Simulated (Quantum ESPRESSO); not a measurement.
```xyz
10
Lattice="0.0000 5.8209 5.8209 5.8209 0.0000 5.8209 5.8209 5.8209 0.0000" Properties=species:S:1:pos:R:3 pbc="T T T"
K      8.7313     8.7313     8.7313
K      2.9104     2.9104     2.9104
K      5.8209     5.8209     5.8209
In     0.0000     0.0000     0.0000
Br     2.7001     5.8209     5.8209
Br     8.9417     5.8209     5.8209
Br     5.8209     2.7001     5.8209
Br     5.8209     8.9417     5.8209
Br     5.8209     5.8209     2.7001
Br     5.8209     5.8209     8.9417
```
The cell comes from the Materials Project (a computed structure). It is K3InBr6 in Fm-3m; whether this form has been observed was not checked. Stability against distortions was not tested.

A lattice sum over point charges, one formal value an element (K +1, In +3, Br -1), with no Sternheimer factor, costs far less than a self-consistent run. Taken along the main axis of each site's self-consistent tensor, it gives:

```json
[
 {"site": "Br (atoms 5, 6, 7, 8, 9, 10)", "V along that axis, point charges (a.u.)": "0.039"}
]
```

Question: How do the values of a PBE PAW density (pw.x of a modified build of Quantum ESPRESSO, JTH datasets) with the all-electron reconstruction of Petrilli and co-workers compare?

Answer: 
```tsv
site	Vzz, PAW (a.u.)	PAW over point charges
Br	2.514	65
```
  Cores are frozen. Against all-electron runs on small test molecules, this scheme's |Vzz| missed by −5 % on Br.
